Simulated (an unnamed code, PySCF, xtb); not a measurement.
Reaction (SMILES): C=C1CC1 + 4 C (CH4) → C=C (C2H4) [ethene] + 3 CC (C2H6) [ethane]
Structures are relaxed separately at B3LYP-D3(BJ)/def2-TZVP in the unnamed code.

Wanted: bond separation energy (enthalpy at 298 K, with B3LYP-D3(BJ) rigid-rotor harmonic-oscillator terms from PySCF), in eV. Correlated levels leave the core frozen unless marked. No spin-orbit coupling. Non-relativistic. Basis-set limits of correlation are two-point, X^-3; Hartree-Fock from the larger set. The bracket is a focal-point correction in the basis named.

| level | program | bond separation energy (eV) |
|---|---|---|
| GFN1-xTB | xtb | -0.67 |
| HF-D3(BJ)/def2-TZVPD | PySCF + dftd3 | ? |
| SVWN5/def2-TZVPD | unnamed code | -0.96 |
| BLYP-D3(BJ)/def2-TZVPD | unnamed code + dftd3 | -0.84 |
| BLYP-D4/def2-TZVPD | unnamed code + dftd4 | -0.82 |
| BLYP/def2-TZVPD | unnamed code | -0.77 |
| revPBE-D3(BJ)/def2-TZVPD | unnamed code + dftd3 | -0.82 |
| r2SCAN/def2-TZVPD | unnamed code | -0.85 |
| B97M-V/def2-TZVPD | unnamed code | -0.79 |
| r2SCANh-D4/def2-TZVPD | unnamed code + dftd4 | -0.89 |
| HSE06-D3(BJ)/def2-TZVPD | unnamed code + dftd3 | -0.94 |
| HSE06/def2-TZVPD | unnamed code | -0.92 |
| PBE-QIDH/def2-TZVPD | unnamed code | ? |
| RI-MP2/CBS(cc-pVTZ,cc-pVQZ)+[CCSD(T)-MP2]/cc-pVTZ | unnamed code | ? |

### Question
Complete the blanks.

### Answer

- HF-D3(BJ)/def2-TZVPD, bond separation energy (eV): -1.36
- PBE-QIDH/def2-TZVPD, bond separation energy (eV): -1.00
- RI-MP2/CBS(cc-pVTZ,cc-pVQZ)+[CCSD(T)-MP2]/cc-pVTZ, bond separation energy (eV): -1.02
